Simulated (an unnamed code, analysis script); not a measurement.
# Fixed-spin-moment curve of VAu4, part 2 of 2

Wanted: E(M), the field that holds each moment, and the spin susceptibility of VAu4.

unnamed code; PBEsol, PAW set soft_1 (files made for PBE).

So far. Step 3 (The same state on a denser mesh): The run ends ferromagnetic, with a net moment of 1.91 μB a cell, against 1.91 μB on the first mesh. Step 4 (The non-magnetic reference): The free collinear run lies 277 meV below it.

## Step 6: Total moment fixed at 0.275 μB

Level of this step: unnamed-code DFT, collinear, total moment fixed by two Fermi levels; PBEsol, PAW set soft_1; PAW set soft_1 (unnamed code).

Two Fermi levels, one a spin, hold the total moment exactly, which reaches states that a free run would leave.

input.yaml reads:

```yaml
crystal:
  lattice:
    - [-3.2455251747, 3.2455251747, 2.01502802]
    - [3.2455251747, -3.2455251747, 2.01502802]
    - [3.2455251747, 3.2455251747, -2.01502802]
  atoms:
    - { symbol: V, position: [0.0, 0.0, 0.0], spin: 0.275 }
    - { symbol: Au, position: [0.60341642, 0.20474355, 0.80815997] }
    - { symbol: Au, position: [0.39658358, 0.79525645, 0.19184003] }
    - { symbol: Au, position: [0.20474355, 0.39658358, 0.60132713] }
    - { symbol: Au, position: [0.79525645, 0.60341642, 0.39867287] }
magnetization:
  spin_polarized: true
  initial_magnetization: 0.275
  spin_locking: { lock_magnetization: hard }
kpoints:
  mp_grid: { grid: [11, 11, 11] }
hamiltonian:
  xc: pbesol
  pseudopotentials: { kind: paw, paw: { folder: soft_1 }, xc_functional: pbe }
scf:
  occupations: { method: fermi_dirac, width: 0.05 }
  max_iter: 120
  convergence: { dr2_threshold: 1.0e-08 }
  lower_state_search: "off"
basis:
  ecutwfc: 420.0
```

Command:

```console
$ dft run input.yaml --threads 1 --pin off --max-ram 2560MiB --backend cpu --events-out ev --progress --plain --runs-dir out
```

Numbers of over 12 decimals in the logs are rounded to 6 here.

The program printed:

```text
[...]
Crystal: 5 atoms, lattice volume = 84.901 Å³
Basis set: ecut = 420 eV, 1671 PW (Γ)
Bands: 54, of which v1, the nominal top of the filled ones, is band 45 counted from 1 (44 counted from 0)
Symmetry: 8 space group operations
[...]
k-points: 186 of 1331
[...]
Starting moments: Σ|m| = 0.275 μB on 1 of 5 sites
[...]
SCF iter   1: F=—  HF=-54941.389077 eV  |F-HF|=—  |Δ(HF+E_count)|=         —  Δρ=2.44e-1 (↑2.31e-1 ↓2.44e-1)  dr2=3.46e2  dr2_m=3.17e-2  M=0.275 μB ∫|m|=0.277 μB  β_m=0.30  ethr=3.10e-3  ⟨swp⟩=4.5  Hψ=59999  notcnv=0  defer=43
[...]
SCF iter  17: F=-54920.412326 eV  HF=-54920.412326 eV  |F-HF|=1.75e-10  |Δ(HF+E_count)|=  4.73e-10  Δρ=4.98e-7 (↑4.80e-7 ↓4.98e-7)  dr2=3.43e-10  dr2_m=7.09e-11  M=0.275 μB ∫|m|=0.502 μB  ethr=1.12e-11  ⟨swp⟩=2.0  Hψ=36708  notcnv=0
SCF 1 converged in 17 iterations: F = -54920.412326 eV  dr2 = 3.43e-10
[...]
SCF converged after 17 iterations
Stability checked in part: among states of this total moment the steps that led to this state did not find it unstable. No probe was made; neither looks for a lower state of another moment (fixed_total_moment; see scf.lower_state_search)
Magnetization: 0.2750 μB (44.6375 up, 44.3625 down)
Absolute magnetization: 0.5184 μB (∫|ρ↑−ρ↓|, with the PAW one-centre terms)
[...]
Per-site moments (μB) at R_I (Å): [(0.340059, 1.180069), (-0.013121, 1.168678), (-0.013121, 1.168678), (-0.013121, 1.168678), (-0.013121, 1.168678)]
Free energy (F): -54920.412326 eV
[...]
Internal energy: -54920.355660 eV  (E = F + TS)
E sigma→0 (E₀):  -54920.383993 eV
Entropy (-TS):   -0.056666 eV (-11.333 meV/atom)
Fermi energy:    19.353447 (↑ 19.246321, ↓ 19.460574) eV
[...]
```

Elapsed: 5.1 min, on 1 thread of Intel Xeon at 2.50GHz (Skylake/Cascade Lake), shared host; peak memory 1.2 GiB.

The energy is -27.0 meV from the state without spin, and the largest site carries 0.340 μB.

## Step 7: Total moment fixed at 0.551 μB

Edit input.yaml of step 6 so:

```diff
@@ -6,3 +6,3 @@
   atoms:
-    - { symbol: V, position: [0.0, 0.0, 0.0], spin: 0.275 }
+    - { symbol: V, position: [0.0, 0.0, 0.0], spin: 0.551 }
     - { symbol: Au, position: [0.60341642, 0.20474355, 0.80815997] }
@@ -13,3 +13,3 @@
   spin_polarized: true
-  initial_magnetization: 0.275
+  initial_magnetization: 0.551
   spin_locking: { lock_magnetization: hard }
```

The program printed:

```text
[...]
Crystal: 5 atoms, lattice volume = 84.901 Å³
Basis set: ecut = 420 eV, 1671 PW (Γ)
Bands: 54, of which v1, the nominal top of the filled ones, is band 45 counted from 1 (44 counted from 0)
Symmetry: 8 space group operations
[...]
k-points: 186 of 1331
[...]
Starting moments: Σ|m| = 0.551 μB on 1 of 5 sites
[...]
Per-site moments (μB) at R_I (Å): [(0.635650, 1.180069), (-0.018416, 1.168678), (-0.018416, 1.168678), (-0.018416, 1.168678), (-0.018416, 1.168678)]
Free energy (F): -54920.449949 eV
[...]
Internal energy: -54920.397710 eV  (E = F + TS)
E sigma→0 (E₀):  -54920.423829 eV
Entropy (-TS):   -0.052239 eV (-10.448 meV/atom)
Fermi energy:    19.357061 (↑ 19.193151, ↓ 19.520970) eV
[...]
[key lines of the parts left out:]
SCF converged after 16 iterations
Magnetization: 0.5510 μB (44.7755 up, 44.2245 down)
```

Wall time 4.8 min (1 thread); peak memory 1.2 GiB.

The energy is -64.6 meV from the state without spin, and the largest site carries 0.636 μB.

## Step 8: Total moment fixed at 1.377 μB

Edit input.yaml of step 7 so:

```diff
@@ -6,3 +6,3 @@
   atoms:
-    - { symbol: V, position: [0.0, 0.0, 0.0], spin: 0.551 }
+    - { symbol: V, position: [0.0, 0.0, 0.0], spin: 1.377 }
     - { symbol: Au, position: [0.60341642, 0.20474355, 0.80815997] }
@@ -13,3 +13,3 @@
   spin_polarized: true
-  initial_magnetization: 0.551
+  initial_magnetization: 1.377
   spin_locking: { lock_magnetization: hard }
```

The program printed:

```text
[...]
Crystal: 5 atoms, lattice volume = 84.901 Å³
Basis set: ecut = 420 eV, 1671 PW (Γ)
Bands: 55, of which v1, the nominal top of the filled ones, is band 45 counted from 1 (44 counted from 0)
Symmetry: 8 space group operations
[...]
k-points: 186 of 1331
[...]
Starting moments: Σ|m| = 1.377 μB on 1 of 5 sites
[...]
Per-site moments (μB) at R_I (Å): [(1.425752, 1.180069), (-0.019606, 1.168678), (-0.019606, 1.168678), (-0.019606, 1.168678), (-0.019606, 1.168678)]
Free energy (F): -54920.617655 eV
[...]
Internal energy: -54920.582941 eV  (E = F + TS)
E sigma→0 (E₀):  -54920.600298 eV
Entropy (-TS):   -0.034713 eV (-6.943 meV/atom)
Fermi energy:    19.288435 (↑ 19.121851, ↓ 19.455018) eV
[...]
[key lines of the parts left out:]
SCF converged after 14 iterations
Magnetization: 1.3770 μB (45.1885 up, 43.8115 down)
```

The job ended after 4.6 min (1 thread; peak memory 1.2 GiB).

The energy is -232 meV from the state without spin, and the largest site carries 1.43 μB.

## Step 9: Total moment fixed at 2.478 μB

Edit input.yaml of step 8 so:

```diff
@@ -6,3 +6,3 @@
   atoms:
-    - { symbol: V, position: [0.0, 0.0, 0.0], spin: 1.377 }
+    - { symbol: V, position: [0.0, 0.0, 0.0], spin: 2.478 }
     - { symbol: Au, position: [0.60341642, 0.20474355, 0.80815997] }
@@ -13,3 +13,3 @@
   spin_polarized: true
-  initial_magnetization: 1.377
+  initial_magnetization: 2.478
   spin_locking: { lock_magnetization: hard }
```

The program printed:

```text
[...]
Crystal: 5 atoms, lattice volume = 84.901 Å³
Basis set: ecut = 420 eV, 1671 PW (Γ)
Bands: 55, of which v1, the nominal top of the filled ones, is band 45 counted from 1 (44 counted from 0)
Symmetry: 8 space group operations
[...]
k-points: 186 of 1331
[...]
Starting moments: Σ|m| = 2.478 μB on 1 of 5 sites
[...]
Per-site moments (μB) at R_I (Å): [(2.129236, 1.180069), (0.028767, 1.168678), (0.028767, 1.168678), (0.028767, 1.168678), (0.028767, 1.168678)]
Free energy (F): -54920.608826 eV
[...]
Internal energy: -54920.564458 eV  (E = F + TS)
E sigma→0 (E₀):  -54920.586642 eV
Entropy (-TS):   -0.044369 eV (-8.874 meV/atom)
Fermi energy:    19.111582 (↑ 19.285199, ↓ 18.937965) eV
[...]
[key lines of the parts left out:]
SCF converged after 15 iterations
Magnetization: 2.4780 μB (45.7390 up, 43.2610 down)
```

Elapsed: 4.1 min, on 1 thread; peak memory 1.2 GiB.

The energy is -224 meV from the state without spin, and the largest site carries 2.13 μB.

The other 5 runs of this kind were made alike; their results stand in the table below.

## Step 10: No field, tight threshold

A field gives a second route to the same curve. A thousand tesla shift each spin by 58 meV, and the threshold is tightened so that small induced moments are resolved.

Edit input.yaml of step 9 so:

```diff
@@ -6,3 +6,3 @@
   atoms:
-    - { symbol: V, position: [0.0, 0.0, 0.0], spin: 2.478 }
+    - { symbol: V, position: [0.0, 0.0, 0.0], spin: 1.8 }
     - { symbol: Au, position: [0.60341642, 0.20474355, 0.80815997] }
@@ -13,4 +13,2 @@
   spin_polarized: true
-  initial_magnetization: 2.478
-  spin_locking: { lock_magnetization: hard }
 kpoints:
@@ -23,3 +21,3 @@
   max_iter: 120
-  convergence: { dr2_threshold: 1.0e-08 }
+  convergence: { dr2_threshold: 1.0e-10 }
   lower_state_search: "off"
```

The program printed:

```text
[...]
Crystal: 5 atoms, lattice volume = 84.901 Å³
Basis set: ecut = 420 eV, 1671 PW (Γ)
Bands: 55, of which v1, the nominal top of the filled ones, is band 45 counted from 1 (44 counted from 0)
Symmetry: 8 space group operations
[...]
k-points: 186 of 1331
[...]
Starting moments: Σ|m| = 1.8 μB on 1 of 5 sites
[...]
Absolute magnetization: 2.1409 μB (∫|ρ↑−ρ↓|, with the PAW one-centre terms)
[...]
Per-site moments (μB) at R_I (Å): [(1.802186, 1.180069), (-0.00137525, 1.168678), (-0.00137525, 1.168678), (-0.00137525, 1.168678), (-0.00137525, 1.168678)]
Free energy (F): -54920.662799 eV
[...]
Internal energy: -54920.625676 eV  (E = F + TS)
E sigma→0 (E₀):  -54920.644237 eV
Entropy (-TS):   -0.037123 eV (-7.425 meV/atom)
Fermi energy:    19.178035 eV
[...]
[key lines of the parts left out:]
SCF converged after 19 iterations
Magnetization: 1.9063 μB (45.4531 up, 43.5469 down)
```

It took 5.1 min on 1 thread; peak memory 1.2 GiB.

The net moment is 1.91 μB a cell.

## Step 11: Field of 1500 T

Edit input.yaml of step 10 so:

```diff
@@ -13,2 +13,3 @@
   spin_polarized: true
+  magnetic_field: 1500.0
 kpoints:
```

The program printed:

```text
[...]
Crystal: 5 atoms, lattice volume = 84.901 Å³
Basis set: ecut = 420 eV, 1671 PW (Γ)
Bands: 55, of which v1, the nominal top of the filled ones, is band 45 counted from 1 (44 counted from 0)
Symmetry: 8 space group operations
[...]
k-points: 186 of 1331
[...]
Starting moments: Σ|m| = 1.8 μB on 1 of 5 sites
[...]
Absolute magnetization: 2.3168 μB (∫|ρ↑−ρ↓|, with the PAW one-centre terms)
[...]
Per-site moments (μB) at R_I (Å): [(1.951260, 1.180069), (0.010240, 1.168678), (0.010240, 1.168678), (0.010240, 1.168678), (0.010240, 1.168678)]
Free energy (F): -54920.838344 eV
[...]
Internal energy: -54920.797628 eV  (E = F + TS)
E sigma→0 (E₀):  -54920.817986 eV
Entropy (-TS):   -0.040716 eV (-8.143 meV/atom)
Fermi energy:    19.131141 eV
[...]
[key lines of the parts left out:]
SCF converged after 19 iterations
Magnetization: 2.1498 μB (45.5749 up, 43.4251 down)
```

The job ended after 4.9 min (1 thread; peak memory 1.2 GiB).

The net moment is 2.15 μB a cell.

2 more runs differ from these in the same keys alone and are tabled below.

## Step 12: Analysis

Table of energy less the state without spin by total moment:

```
total moment (μB/cell)  energy less the state without spin (meV/cell)
                 0.000                                              0
                 0.275                                          -27.0
                 0.551                                          -64.6
                 0.826                                           -116
                 1.101                                           -177
                 1.377                                           -232
                 1.652                                           -266
                 1.927                                           -277
                 2.203                                           -261
                 2.478                                           -224
```

The field that holds a moment is half the difference of the two Fermi levels over μB.

The field that holds the moment by total moment:

```
total moment (μB/cell)  field that holds the moment (T)
                 0.275                            -1851
                 0.551                            -2832
                 0.826                            -3590
                 1.101                            -3884
                 1.377                            -2878
                 1.652                            -1447
                 1.927                              134
                 2.203                             1753
                 2.478                             2999
```

Site moments:

```csv
total (μB),V no. 1 (μB),Au no. 2 (μB),Au no. 3 (μB),Au no. 4 (μB),Au no. 5 (μB)
0.275,0.3401,-0.0131,-0.0131,-0.0131,-0.0131
0.551,0.6357,-0.0184,-0.0184,-0.0184,-0.0184
0.826,0.9181,-0.0218,-0.0218,-0.0218,-0.0218
1.101,1.184,-0.0227,-0.0227,-0.0227,-0.0227
1.377,1.426,-0.0196,-0.0196,-0.0196,-0.0196
1.652,1.631,-0.0115,-0.0115,-0.0115,-0.0115
1.927,1.815,-4.00e-4,-4.00e-4,-4.00e-4,-4.00e-4
2.203,1.982,0.0129,0.0129,0.0129,0.0129
2.478,2.129,0.0288,0.0288,0.0288,0.0288
```

Total moment against field:

| field (T) | total moment (μB/cell) |
| --- | --- |
| 0 | 1.91 |
| 300 | 1.95 |
| 600 | 2.00 |
| 1500 | 2.15 |

The curve is far from quadratic already at the first moment, so no Stoner or Landau analysis is made.

## Step 13: Results

```
state of the free run                              : ferromagnetic
net moment of the free run                         : 1.91 μB
energy of the free run from the state without spin : -277 meV a cell
lowest of the fixed moments tried                  : M = 1.927 μB, -277 meV
dM/dB between 0 and 300 T                          : 0.153 μB a cell per 1000 T
```

**Reading.** At this level the system is magnetic: the free run keeps 1.80 μB on the largest site. No other order was typed. Among the fixed moments, E(M) falls 277 meV below the state without spin and is lowest near 1.927 μB on this grid. The field acts on spins alone. The 13 fixed-moment and field runs took 59 min of wall time, added up. Energies are free energies at a smearing of 0.05 eV, and with partly filled levels differences shift, at times strongly, as the smearing goes to zero. In doubt: the program's search for lower states was switched off, so a lower magnetic state than those reached may exist.

[Logs and program files are shortened in this print: banners, set-up blocks, solver, clock and traceback lines can be left out without a mark of their own.]

[Logs are printed without paths, hosts, clocks, repeated set-up lines and the standing remarks that a program may print on its own settings, such as how far it seeks lower states.]

[Hosts, paths, dates, database ids (printed as entryN), source tags and the programs' standing remarks are cut or masked in the printed files.]
